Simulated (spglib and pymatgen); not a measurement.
Simulated powder pattern, Cu Kα1, λ = 1.54056 Å (kinematic, ideal powder, no thermal factors, no anomalous dispersion; the 14 strongest lines at most, above 1 %, up to 2θ = 90°):

```csv
2θ (°),I/Imax (%)
31.55,100
35.05,3.5
44.26,56
46.16,54
56.99,18
59.25,4.9
60.69,15
65.87,16
74.06,4.2
76.26,15
79.51,6.8
84.18,16
85.53,8.6
```

Question: Which structure gives this pattern?
(A) AlNi, Pm-3m (No. 221), a = b = c = 2.8597 Å, α = β = γ = 90.00°
(B) Ni3Sb, Pmmn, origin choice 1 (No. 59), a = 4.2442 Å, b = 5.2573 Å, c = 4.4888 Å, α = β = γ = 90.00°
(C) NiSb3, Im-3 (No. 204), a = b = c = 9.1855 Å, α = β = γ = 90.00°
(D) NiSb, P6₃/mmc (No. 194), a = b = 3.9297 Å, c = 5.1162 Å, α = β = 90.00°, γ = 120.00°

Answer: D, NiSb, P6₃/mmc (No. 194), a = b = 3.9297 Å, c = 5.1162 Å, α = β = 90.00°, γ = 120.00°

Other candidates: Ni3Sb, DFT-relaxed, Materials Project mp-672371; AlNi, DFT-relaxed, Materials Project mp-1487; NiSb3, DFT-relaxed, Materials Project mp-1106023.

Coordinates from mp-810 of the Materials Project (computed, not measured). By spglib and pymatgen, symprec 0.01 Å.
